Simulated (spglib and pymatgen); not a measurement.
# Li2MgH2N2 in Pbcn

Space group Pbcn (No. 60); a = 5.137 Å, b = 9.768 Å, c = 5.236 Å, α = β = γ = 90.00°

| atom | site | symmetry | x | y | z |
|---|---|---|---|---|---|
| Li | 4c | .2. | 0.0000 | 0.2542 | 0.2500 |
| Li | 4c | .2. | 0.0000 | 0.0119 | 0.2500 |
| Mg | 4c | .2. | 0.0000 | 0.7387 | 0.2500 |
| H | 8d | 1 | 0.1668 | 0.4431 | 0.0501 |
| N | 8d | 1 | 0.2281 | 0.1427 | 0.4972 |

Problem. List all atoms of the conventional cell.

Solution. 28 atoms, in fractional coordinates:

| atom | x | y | z |
|---|---|---|---|
| Li | 0.0000 | 0.2542 | 0.2500 |
| Li | 0.0000 | 0.7458 | 0.7500 |
| Li | 0.5000 | 0.2458 | 0.7500 |
| Li | 0.5000 | 0.7542 | 0.2500 |
| Li | 0.0000 | 0.0119 | 0.2500 |
| Li | 0.0000 | 0.9881 | 0.7500 |
| Li | 0.5000 | 0.4881 | 0.7500 |
| Li | 0.5000 | 0.5119 | 0.2500 |
| Mg | 0.0000 | 0.2613 | 0.7500 |
| Mg | 0.0000 | 0.7387 | 0.2500 |
| Mg | 0.5000 | 0.2387 | 0.2500 |
| Mg | 0.5000 | 0.7613 | 0.7500 |
| H | 0.1668 | 0.4431 | 0.0501 |
| H | 0.1668 | 0.5569 | 0.5501 |
| H | 0.3332 | 0.0569 | 0.5501 |
| H | 0.3332 | 0.9431 | 0.0501 |
| H | 0.6668 | 0.0569 | 0.9499 |
| H | 0.6668 | 0.9431 | 0.4499 |
| H | 0.8332 | 0.4431 | 0.4499 |
| H | 0.8332 | 0.5569 | 0.9499 |
| N | 0.2281 | 0.1427 | 0.4972 |
| N | 0.2281 | 0.8573 | 0.9972 |
| N | 0.2719 | 0.3573 | 0.9972 |
| N | 0.2719 | 0.6427 | 0.4972 |
| N | 0.7281 | 0.3573 | 0.5028 |
| N | 0.7281 | 0.6427 | 0.0028 |
| N | 0.7719 | 0.1427 | 0.0028 |
| N | 0.7719 | 0.8573 | 0.5028 |

Structure: Materials Project mp-1193106, relaxed with DFT. (spglib and pymatgen; tolerance 0.01 Å.)
